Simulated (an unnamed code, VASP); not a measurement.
# SnTe2 (1T-SnTe2, 1 layer): VASP beside the unnamed code

Wanted: the spread between two codes on one cell, functional and k mesh. The structure shown is the start of the unnamed-code relaxation below; VASP solves that cell, so the two are compared at the walk's first step.

Calculated with the unnamed code; plane waves, with VASP 6.6.1 beside it; PBE.

## Step 1: The starting structure

The cell holds 3 atoms: 2 Te and 1 Sn. Cell: a = 3.785 Å, b = 3.785 Å, c = 20.002 Å, α = 90.0°, β = 90.0°, γ = 120.0°. Vacuum lies along c.

## Step 2: unnamed code: relaxation, PBE

The unnamed code runs on its default PAW (the set named soft_2) files.

The two programs are compared at the cell with which this relaxation starts, whose forces are those of its first step.

The input, input.yaml:

```yaml
crystal:
  lattice:
    - [3.784553, 0.0, 0.0]
    - [-1.8922765, 3.27751904, 0.0]
    - [0.0, 0.0, 20.0023461027]
  atoms:
    - { symbol: Te, position: [0.6666666667, 0.3333333333, 0.4249501512] }
    - { symbol: Sn, position: [0.0, 0.0, 0.5] }
    - { symbol: Te, position: [0.3333333333, 0.6666666667, 0.5750498488] }
kpoints:
  mp_grid: { grid: [12, 12, 1] }
hamiltonian:
  xc: pbe
scf:
  occupations: { method: fermi_dirac, width: 0.05 }
  convergence: { dr2_threshold: 1.0e-08 }
efield:
  axis: 3
  dipole_correction: true
  ramp_position: 0.97
  ramp_width: 0.04
relax:
  f_tol: 0.01
  cell: { fix: [c, alpha, beta] }
output:
  write_potential: true
  write_density: true
  volumetric_format: npy
```

Command:

```sh
> dft run input.yaml --threads 4 --pin off --max-ram 8192MiB --backend cpu --events-out ev --progress --plain --runs-dir out
```

Numbers of over 12 decimals in the logs are rounded to 6 here.

The program printed:

```text
Warning: relax.cell: scf.convergence.dr2_threshold = 1e-8 eV is looser than the 3e-10 eV advised for a relaxation that steers and ends on the stress (1e-10 eV for each atom of the cell: 3). What an SCF threshold leaves in a stress goes as its square root, and in the free energy as the threshold itself, and one threshold admits the most on a small cell: [figures from the program's tests cut] Set scf.convergence.dr2_threshold to 3e-10 eV or tighter. The threshold is an SCF's pass mark: one that does not reach it within its budget of iterations ends unconverged, or closes short of it on a stop that the run arms, and scf.convergence.dr2_threshold's page says what that costs each kind of run
Engine: dft, aarch64-unknown-linux-gnu
Pseudopotentials: kind: paw
Pseudopotential: Te, paw, valence charge 16, recommended cutoff 420 eV (normal), Te.paw
Pseudopotential: Sn, paw, valence charge 14, recommended cutoff 420 eV (normal), Sn.paw
Functional definition: PBE
  parameter kappa = 0.804
  parameter beta = 0.066725
  exchange = pbe_x(kappa = kappa, mu = beta*pi^2/3)
  correlation = pbe_c(beta = beta)
Crystal: 3 atoms, lattice volume = 248.108 Å³
Basis set: ecut = 420 eV, 4867 PW (Γ), exchange–correlation on 54×54×270 points (8 copies of the dense FFT grid, shifted against one another)
Bands: 28, of which v1, the nominal top of the filled ones, is band 23 counted from 1 (22 counted from 0)
Symmetry: 6 space group operations
k-points: 19 of 144 (time reversal used)
Non-local potential: Te, projectors of the file, l = 0: 2, l = 1: 2, l = 2: 2, l = 3: 2
Non-local potential: Sn, projectors of the file, l = 0: 2, l = 1: 2, l = 2: 2, l = 3: 2
PAW form: soft (Blöchl's): semilocal exchange-correlation on the pseudo side does not see the compensation charge
PAW one-centre angular grid: Te, 590 points (default); XC on 64 Gauss nodes
PAW one-centre angular grid: Sn, 590 points (default); XC on 64 Gauss nodes
Initial density: superposition of atomic densities (neutral atoms: chi_scale 0, normalization atom), corrected by the library's trained network
Initial wavefunctions: pseudopotential atomic-orbital guess
Functional: x = pbe(κ = 0.804, μ = 0.219515), c = pbe(β = 0.066725)
SCF iter   1: F=—  HF=-19982.084879 eV  |F-HF|=—  |Δ(HF+E_count)|=         —  Δρ=1.36e-3  dr2=2.34e-2  ethr=1.77e-3  p=-0.000 e·Å  D=-1.12e-5 V/Å  ΔV_dip=0.00 eV  dr2_dipole=6.09e-10  V_vac-E_F(+/−)=4.78/4.78 eV  ⟨swp⟩=11.3  Hψ=3220  notcnv=0
efield: sawtooth ramp at fractional position 0.9700 (set: `efield.ramp_position`, or a place that a band, a saddle search or an elastic batch's reference lends), width 0.0400; the density the first Hamiltonian is built on has a dipole p = -0.000 e·Å; the dipole correction subtracts the counter field D = -1.12e-5 V/Å, which shifts the + side's vacuum level by +0.00 eV against the − side's; the planar-averaged density in the ramp window peaks in size at 9.8e-6 e/Å³
preconditioner: auto → LDOS  [metal: Δε(μ)=0.058 eV  Ē_g=9.663 eV  σ=0.050 eV  W_gap=0.27  n_scr=42 (ndim 8)  ℏωp=9.4 eV  f_vac=0.659  D(μ)=1.32/eV (n_scr^D=6)  β→1.0]
SCF iter   2: F=—  HF=-19982.090011 eV  |F-HF|=—  |Δ(HF+E_count)|=   5.13e-3  Δρ=1.79e-3  dr2=2.92e-2  ethr=5.09e-5  p=0.000 e·Å  D=1.07e-5 V/Å  ΔV_dip=-0.00 eV  dr2_dipole=4.56e-9  V_vac-E_F(+/−)=5.14/5.14 eV  ⟨swp⟩=3.0  Hψ=1341  notcnv=0  defer=10
SCF iter   3: F=—  HF=-19982.083293 eV  |F-HF|=—  |Δ(HF+E_count)|=   6.72e-3  Δρ=4.32e-4  dr2=3.55e-4  ethr=5.09e-5  p=-0.000 e·Å  D=-1.02e-5 V/Å  ΔV_dip=0.00 eV  dr2_dipole=6.17e-10  V_vac-E_F(+/−)=5.00/5.00 eV  ⟨swp⟩=2.7  Hψ=1085  notcnv=0  defer=10
SCF iter   4: F=—  HF=-19982.083143 eV  |F-HF|=—  |Δ(HF+E_count)|=   1.51e-4  Δρ=8.52e-5  dr2=2.36e-5  ethr=7.73e-7  p=-0.000 e·Å  D=-6.28e-6 V/Å  ΔV_dip=0.00 eV  dr2_dipole=2.97e-12  V_vac-E_F(+/−)=4.99/4.99 eV  ⟨swp⟩=2.3  Hψ=976  notcnv=0  defer=10
SCF iter   5: F=—  HF=-19982.083155 eV  |F-HF|=—  |Δ(HF+E_count)|=   1.19e-5  Δρ=1.57e-5  dr2=4.43e-7  ethr=5.13e-8  p=-0.000 e·Å  D=-6.14e-6 V/Å  ΔV_dip=0.00 eV  dr2_dipole=1.09e-11  V_vac-E_F(+/−)=4.99/4.99 eV  ⟨swp⟩=2.4  Hψ=1048  notcnv=0  defer=10
SCF iter   6: F=—  HF=-19982.083172 eV  |F-HF|=—  |Δ(HF+E_count)|=   1.76e-5  Δρ=4.69e-6  dr2=6.87e-8  ethr=9.64e-10  p=-0.000 e·Å  D=-5.63e-6 V/Å  ΔV_dip=0.00 eV  dr2_dipole=2.57e-12  V_vac-E_F(+/−)=4.99/4.99 eV  ⟨swp⟩=2.5  Hψ=983  notcnv=0  defer=10
SCF iter   7: F=-19982.083172 eV  HF=-19982.083172 eV  |F-HF|=3.02e-9  |Δ(HF+E_count)|=   1.09e-8  Δρ=8.40e-7  dr2=2.46e-9  ethr=2.17e-11  p=-0.000 e·Å  D=-6.08e-6 V/Å  ΔV_dip=0.00 eV  dr2_dipole=7.11e-13  V_vac-E_F(+/−)=4.99/4.99 eV  ⟨swp⟩=7.9  Hψ=3691  notcnv=0
[...]
Basis set: ecut = 420 eV, 5671 PW (Γ), exchange–correlation on 60×60×270 points (8 copies of the dense FFT grid, shifted against one another)
Initial wavefunctions: pseudopotential atomic-orbital guess (no wavefunctions were taken with the density)
iter 1 solved again at ethr=1.97e-6 eV; its pass at ethr=3.10e-3 eV (dr2=9.08e-4 eV) is discarded
SCF iter   1: F=—  HF=-19984.350314 eV  |F-HF|=—  |Δ(HF+E_count)|=         —  Δρ=2.23e-4  dr2=5.49e-6  ethr=1.97e-6  p=-0.000 e·Å  D=-4.16e-6 V/Å  ΔV_dip=0.00 eV  dr2_dipole=1.64e-13  V_vac-E_F(+/−)=5.14/5.14 eV  ⟨swp⟩=3.1  Hψ=4021  notcnv=0
efield: sawtooth ramp at fractional position 0.9700 (set: `efield.ramp_position`, or a place that a band, a saddle search or an elastic batch's reference lends), width 0.0400; the density the first Hamiltonian is built on has a dipole p = -0.000 e·Å; the dipole correction subtracts the counter field D = -4.16e-6 V/Å, which shifts the + side's vacuum level by +0.00 eV against the − side's; the planar-averaged density in the ramp window peaks in size at 4.4e-6 e/Å³
eigensolver tolerance schedule: the retry pair's looser diagonalisation over-reported the residual by 164.36 of it (diagonalisation noise at 0.12 of the residual, at the tolerance the schedule requests for it); recorded, not acted on — ethr = c·dr2/N_el stays at c = 1.0e-1
preconditioner: auto → LDOS  [metal: Δε(μ)=0.028 eV  Ē_g=8.179 eV  σ=0.050 eV  W_gap=0.14  n_scr=54 (ndim 8)  ℏωp=8.6 eV  f_vac=0.636  D(μ)=1.50/eV (n_scr^D=6)  β→1.0]
SCF iter   2: F=—  HF=-19984.354972 eV  |F-HF|=—  |Δ(HF+E_count)|=   4.66e-3  Δρ=2.86e-5  dr2=2.43e-6  ethr=1.19e-8  p=-0.000 e·Å  D=-4.28e-6 V/Å  ΔV_dip=0.00 eV  dr2_dipole=1.71e-12  V_vac-E_F(+/−)=5.14/5.14 eV  ⟨swp⟩=3.0  Hψ=1271  notcnv=0
SCF iter   3: F=—  HF=-19984.354960 eV  |F-HF|=—  |Δ(HF+E_count)|=   1.26e-5  Δρ=9.22e-6  dr2=2.13e-7  ethr=5.29e-9  p=-0.000 e·Å  D=-4.16e-6 V/Å  ΔV_dip=0.00 eV  dr2_dipole=1.96e-12  V_vac-E_F(+/−)=5.14/5.14 eV  ⟨swp⟩=2.9  Hψ=1050  notcnv=0
SCF iter   4: F=-19984.354971 eV  HF=-19984.354971 eV  |F-HF|=6.50e-7  |Δ(HF+E_count)|=   1.08e-5  Δρ=1.79e-6  dr2=9.68e-9  ethr=2.17e-11  p=-0.000 e·Å  D=-4.23e-6 V/Å  ΔV_dip=0.00 eV  dr2_dipole=1.20e-14  V_vac-E_F(+/−)=5.14/5.14 eV  ⟨swp⟩=11.4  Hψ=4052  notcnv=0
SCF 6 converged in 4 iterations: F = -19984.354971 eV  dr2 = 9.68e-9
relax step   6: F+E_penalty+E_count = -19984.35497124 eV  Δ(F+E_penalty+E_count) = -3.847e-3 eV  max|allowed force component| = 7.872e-4 eV/Å  Δτ_max = 0.0000 Å  P = -0.008 GPa  Ω = 295.448 Å³  fix = [c, alpha, beta]  reactions: c -0.002 GPa  stress off target by 1.12e-2 GPa on what of the cell is left free  SCF on the basis re-selected at this cell (its energy is not comparable with the rows above)  (4 SCF iters)
basis re-selected at this cell: Δ(F+E_penalty+E_count) = -3.847e-3 eV, ΔP = +0.002 GPa vs the last step (what re-selecting the basis moved, of the pressure what is left beyond the Pulay correction that the steps carried, after the strain that the cell walked since its last selection, with what the two solves' SCF thresholds leave and, on support functions, any second-order correction that the steps lacked; it is no measure of the basis error at this ecutwfc). The dense FFT grid was sized anew with the basis: this SCF ran on 30×30×135 points, the steps before it on 27×27×135, so part of this shift can come from that change (see relax.cell in the input reference). [rest of the remark cut]
WARN: The input density's exchange-correlation potential varies sharply where the density is thin. Do not read a vacuum level from v_tot or v_xc, or from such a field of the output density. On a cell that repeats whose density bears no net charge and no dipole along the vacuum's axis use v_es (v_loc + v_h of the components); under efield.dipole_correction with no amplitude use v_es + v_field, which holds any external [...]
SCF converged after 4 iterations
Free energy (F): -19984.354971 eV
Harris-Foulkes:  -19984.354971 eV  (|F-HF|=6.50e-7)
Internal energy: -19984.342989 eV  (E = F + TS)
E sigma→0 (E₀):  -19984.348980 eV
Entropy (-TS):   -0.011982 eV (-3.994 meV/atom)
Fermi energy:    -0.670898 eV
Dipole field:    D = -0.000004 V/Å  (p = -0.000007 e·Å, saw-weighted, corrected)
Work function:   Φ+ = 5.1355 eV   Φ− = 5.1355 eV
Levels:          The Fermi level and band energies are counted from a zero that moves with the ramp; work functions are not
--- Per-component energies (eV) ---
  E_band       = -1045.367471
  E_kinetic    = 546.370630
  E_local      = -26367.769766  (includes V_loc(G=0)·N_el)
  E_nonlocal   = -651.950830
  E_hartree    = 13424.794822
  E_xc         = -628.968080
  E_vxc        = -301.609002  (∫ρ·V_xc dr)
  E_paw        = -13464.033106  (= ΣΔE_a)
  E_vpaw       = -1119.994111  (= ΣTr[D̂ρ^β])
  E_aug_tail   = -0.000392  (compensation charges beyond the density's cutoff)
  E_efield     = 0.000000  (sawtooth field / dipole correction)
  E_vefield    = 0.000040  (∫n·V_field dr)
  E_ewald      = 7157.213733
  E_smearing   = -0.011982  (= −TS)
  E_closure    = -0.000000  (closes the sum)
  Σ components = -19984.354971   (vs F -19984.354971, Δ=0.00e0)
--- Forces (eV/Å), atoms counted from 1 ---
  atom   1  Te     0.00000000     0.00000000     0.00078718
  atom   2  Sn    -0.00000000     0.00000000    -0.00002003
  atom   3  Te     0.00000000    -0.00000000    -0.00076716
  max |Σ_I F_I| component: 4.41e-9 eV/Å
--- Stress (GPa, compression-positive) ---
       -0.011168       0.000000       0.000000
        0.000000      -0.011168       0.000000
        0.000000      -0.000000      -0.001561
  P = ⅓ Tr σ = -0.0080 GPa (-0.080 kbar)
--- Band table (eV; the first three rows and the last of 19) ---
  k-point 0: bands = [... 19 lower, -1.1622, -1.1622, -0.6960, -0.6960, 0.1982, 1.9389, 2.5936, 2.5936, ... 1 higher]
  k-point 1: bands = [... 19 lower, -1.8403, -1.3920, -1.0979, -0.6425, 0.5979, 2.2438, 2.6359, 2.7375, ... 1 higher]
  k-point 2: bands = [... 19 lower, -2.1534, -1.8111, -1.7651, -0.6685, 0.6708, 2.3326, 3.0727, 3.3806, ... 1 higher]
  k-point 18: bands = [... 19 lower, -4.1962, -4.0063, -1.7616, -1.7616, -0.0301, 3.2900, 3.2900, 4.1503, ... 1 higher]
--- Relaxed structure (5 steps of the walk, 5 accepted, 1 SCFs on fresh bases) ---
  F+E_penalty+E_count = -19984.35497124 eV   max|allowed force component| = 7.872e-4 eV/Å   (the final SCF, on the basis selected at the relaxed cell)
  cell:  # Å, volume = 295.4481 Å³
    - [4.129855, 0.0, 0]
    - [-2.064928, 3.576560, 0]
    - [0, 0, 20.0023461027]
  atoms:
    - { symbol: Te, position: [0.666667, 0.333333, 0.410803] }
    - { symbol: Sn, position: [0, 0, 0.500000] }
    - { symbol: Te, position: [0.333333, 0.666667, 0.589197] }
```

Elapsed: 15 s, on 4 threads of Arm Neoverse V2, shared host; peak memory 0.63 GiB.

[end of part 1 of 2]

[Lines on the potential files, build, host, timing and source positions are cut from VASP's logs without a mark.]

[Logs are printed without paths, hosts, clocks, repeated set-up lines and the standing remarks that a program may print on its own settings, such as how far it seeks lower states.]

[Hosts, paths, dates, database ids (printed as entryN), source tags and the programs' standing remarks are cut or masked in the printed files.]

[VASP runs that did not converge can be left out without a line of their own.]
